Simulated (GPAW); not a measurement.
Input and output of a self-consistent single point for CuI (P1, 2 atoms in the cell) (GPAW).

Method: PBE, GPAW PAW datasets PBE (gpaw-data 1.0.1) (plane waves; GPAW 25.7.0).

```
CuI
1.0
    0.00000     3.02500     3.02500
    3.02500     0.00000     3.02500
    3.02500     3.02500     0.00000
Cu I
1 1
Direct
  0.00347   0.00127   0.00056
  0.24652   0.24874   0.24944
```

Reference input (self-consistent single point, DFT PBE, plane waves, GPAW PAW datasets PBE (gpaw-data 1.0.1)): mode = pw; ecut = 800 eV; xc = PBE; kpts = 6 6 6; mesh shift (steps) = 0 0 0; occupations.name = fermi-dirac; occupations.width = 0.01 eV; nbands = -4; convergence.density = 1e-05 e/electron; convergence.bands = -2; symmetry.symmorphic = false; symmetry.tolerance = 0.0005. This run's input differs from it in these lines:

```diff
@@ -14,3 +14,3 @@
             xc='PBE',
-            kpts={'size': (6, 6, 6), 'gamma': True},
+            kpts=(5, 5, 5),
             occupations=FermiDirac(0.01),
```

The program printed (abridged):

```
     iter     time        total  log10-change:
                         energy   eigst   dens
iter:   1 --:--:--    -5.655224   +0.89
iter:   2 --:--:--    -5.605398   -0.75  -1.49
iter:   3 --:--:--    -5.610339   -0.62  -1.51
iter:   4 --:--:--    -5.645667   -1.92  -1.67
iter:   5 --:--:--    -5.472845   -1.13  -1.69
iter:   6 --:--:--    -5.472830   -2.89  -2.69
iter:   7 --:--:--    -5.472678c  -4.33  -2.78
iter:   8 --:--:--    -5.474283c  -3.24  -2.81
iter:   9 --:--:--    -5.472856c  -3.49  -2.77
iter:  10 --:--:--    -5.473008c  -5.05  -3.30
iter:  11 --:--:--    -5.472832c  -4.44  -3.22
iter:  12 --:--:--    -5.472822c  -5.16  -3.69
iter:  13 --:--:--    -5.472822c  -6.22  -4.32
iter:  14 --:--:--    -5.472822c  -7.79c -4.41
iter:  15 --:--:--    -5.472822c  -6.57  -4.44
iter:  16 --:--:--    -5.472822c  -6.73  -4.43
iter:  17 --:--:--    -5.472822c  -8.08c -4.62
iter:  18 --:--:--    -5.472822c  -9.16c -4.60
iter:  19 --:--:--    -5.472822c  -7.40c -4.61
iter:  20 --:--:--    -5.472822c  -8.15c -4.84
iter:  21 --:--:--    -5.472822c  -9.42c -4.85
iter:  22 --:--:--    -5.472822c  -8.07c -4.97
iter:  23 --:--:--    -5.472822c  -8.95c -5.31c
Converged after 23 iterations.

Dipole moment: (-5.432285, -5.597567, -5.650106) |e|*Ang

Energy contributions relative to reference atoms: (reference = -238562.247507)

Kinetic:         +1.356570
Potential:       -1.981549
External:        +0.000000
XC:              -4.881076
Entropy (-ST):   -0.000000
Local:           +0.033233
SIC:             +0.000000
--------------------------
Free energy:     -5.472822
Extrapolated:    -5.472822

Showing only first 2 kpts
 Kpt  Band  Eigenvalues  Occupancy
  0     7      4.54053    2.00000
  0     8      4.55961    2.00000
  0     9      5.70372    0.00000
  0    10      9.41787    0.00000

  1     7      4.27794    2.00000
  1     8      4.28247    2.00000
  1     9      6.74965    0.00000
  1    10      9.60645    0.00000

Fermi level: 5.38546

Gap: 1.144 eV
Transition (v -> c):
  (s=0, k=0, n=8, [0.00, 0.00, 0.00]) -> (s=0, k=0, n=9, [0.00, 0.00, 0.00])
No difference between direct/indirect transitions
Energy (eV): -5.472822

Forces in eV/Ang:
  0 Cu   -0.04066   -0.07317   -0.08447
  1 I     0.04076    0.07334    0.08465

Stress tensor:
    -0.007165    -0.002169    -0.001873
    -0.002169    -0.007122    -0.001012
    -0.001873    -0.001012    -0.007102
Stress (GPa, Voigt): [-1.1479 -1.1411 -1.1379 -0.1622 -0.3001 -0.3475]
```

The run converged in 23 iterations. GPAW prints stress with tension positive. Against the reference run the free energy goes up by 3.1 meV/atom, the pressure moves little (1.09 to 1.14 GPa), the largest force stays at 0.119 eV/Å and the gap on the mesh hardly changes (1.145 to 1.144 eV).

The starting cell has typed, rounded lattice constants, without a prior relaxation at this level. Its atoms were displaced at random from the sites of space group no. 216. Spin-orbit coupling is off.

Cost on one core of a shared machine: roughly 60 s.
